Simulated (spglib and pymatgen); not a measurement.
Space group P3 (No. 143); a = 10.296 Å, b = 10.296 Å, c = 7.504 Å, α = 90.00°, β = 90.00°, γ = 120.00°

| atom | site | symmetry | x | y | z |
|---|---|---|---|---|---|
| K | 1a | 3.. | 0.0000 | 0.0000 | 0.5142 |
| Na | 1c | 3.. | 0.6667 | 0.3333 | 0.9924 |
| As | 3d | 1 | 0.3528 | 0.0602 | 0.2446 |
| As | 3d | 1 | 0.3188 | 0.2753 | 0.7501 |
| Pb | 3d | 1 | 0.0745 | 0.4075 | 0.7516 |
| Pb | 3d | 1 | 0.0724 | 0.6646 | 0.2491 |
| Pb | 1a | 3.. | 0.0000 | 0.0000 | 0.0173 |
| Pb | 1c | 3.. | 0.6667 | 0.3333 | 0.5159 |
| O | 3d | 1 | 0.0267 | 0.1869 | 0.2397 |
| O | 3d | 1 | 0.6398 | 0.1516 | 0.7510 |
| O | 3d | 1 | 0.2510 | 0.3270 | 0.5705 |
| O | 3d | 1 | 0.4229 | 0.0076 | 0.0678 |
| O | 3d | 1 | 0.4198 | 0.0134 | 0.4303 |
| O | 3d | 1 | 0.2475 | 0.3219 | 0.9318 |
| O | 3d | 1 | 0.4367 | 0.2548 | 0.2460 |
| O | 3d | 1 | 0.2363 | 0.0809 | 0.7543 |

**Question.** List the spots of the zero-order Laue zone for the beam along [111].

**Answer.** one of each Friedel pair, out to 0.45 1/Å (kinematic intensities, thin crystal, no double diffraction; above 0.5 % of the strongest):

```csv
hkl,g (1/Å),d (Å),I (%)
1 -1 0,0.112,8.917,2.0
1 0 -1,0.174,5.742,3.3
0 1 -1,0.174,5.742,2.9
2 -2 0,0.224,4.458,12
2 -1 -1,0.236,4.245,1.2
1 -2 1,0.236,4.245,1.2
3 -2 -1,0.325,3.074,59
2 -3 1,0.325,3.074,35
1 1 -2,0.330,3.032,58
3 -3 0,0.336,2.972,100
2 0 -2,0.348,2.871,4.0
0 2 -2,0.348,2.871,4.9
3 -1 -2,0.399,2.507,3.4
4 -3 -1,0.426,2.349,2.2
3 -4 1,0.426,2.349,7.9
4 -4 0,0.449,2.229,14
```

Structure: Materials Project mp-1223483, relaxed with DFT. Analysis: spglib and pymatgen, 0.01 Å.
